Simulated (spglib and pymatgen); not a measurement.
```yaml
crystal:
  lattice:
    - [6.31750, -1.83943, 0.00000]
    - [6.31750, 1.83943, 0.00000]
    - [-5.83943, 0.00000, 7.07238]
  atoms:
    - { symbol: La, position: [0.18782, 0.18782, 0.61432] }
    - { symbol: La, position: [0.81218, 0.81218, 0.38568] }
    - { symbol: La, position: [0.42345, 0.42345, 0.15603] }
    - { symbol: La, position: [0.57655, 0.57655, 0.84397] }
    - { symbol: B, position: [0.08828, 0.08828, 0.10978] }
    - { symbol: B, position: [0.91172, 0.91172, 0.89022] }
    - { symbol: N, position: [0.11686, 0.11686, 0.29397] }
    - { symbol: N, position: [0.88314, 0.88314, 0.70603] }
    - { symbol: N, position: [0.20059, 0.20059, 0.10020] }
    - { symbol: N, position: [0.79941, 0.79941, 0.89980] }
    - { symbol: N, position: [0.50000, 0.50000, 0.50000] }
```

### Question
Compute the reciprocal basis b1, b2, b3 (a_i·b_j = 2π δ_ij).

### Answer
rows in 1/Å:
```
 0.4973  -1.7079   0.4106
 0.4973   1.7079   0.4106
 0.0000   0.0000   0.8884
```

Zone volume 1.509 Å⁻³.

### Question
How many irreducible k-points remain of a Γ-centred 7×7×3 mesh, with time reversal?

### Answer
44 of 147.

The structure is the DFT-relaxed one (GGA, GGA+U or r2SCAN) of Materials Project entry mp-1205775. (spglib and pymatgen; tolerance 0.01 Å.)
